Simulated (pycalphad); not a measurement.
## Phase fractions of Al-15.37Fe-2.37Mn (at.%)

Computed with pycalphad from the COST 507 light-alloy database (1999), at 1 atm. These are 1990s assessments: newer ones move some temperatures and phases. Phase fractions are per mole of atoms. Diffusion is slow at the low end, where real alloys seldom reach equilibrium.

```
T (°C)  LIQUID  AL13FE4  FCC_A1  AL6MN
------  ------  -------  ------  -----
1127     1.000        -       -      -
1077     0.773    0.227       -      -
1027     0.566    0.434       -      -
977      0.460    0.540       -      -
927      0.394    0.606       -      -
877      0.350    0.650       -      -
827      0.318    0.682       -      -
777      0.296    0.704       -      -
727      0.280    0.720       -      -
677      0.268    0.732       -      -
627          -    0.689   0.215  0.097
577          -    0.665   0.196  0.139
527          -    0.640   0.178  0.182
477          -    0.614   0.160  0.226
427          -    0.587   0.141  0.273
377          -    0.558   0.121  0.321
327          -    0.527   0.100  0.373
277          -    0.494   0.078  0.428
227          -    0.459   0.055  0.487
```

Database names, with the compositions (at.%) that they take in these runs: AL13FE4: Al 76 Fe 21-24 Mn 1-3; AL6MN: Al 86 Fe 8-10 Mn 4-6. FCC_A1 is fcc.
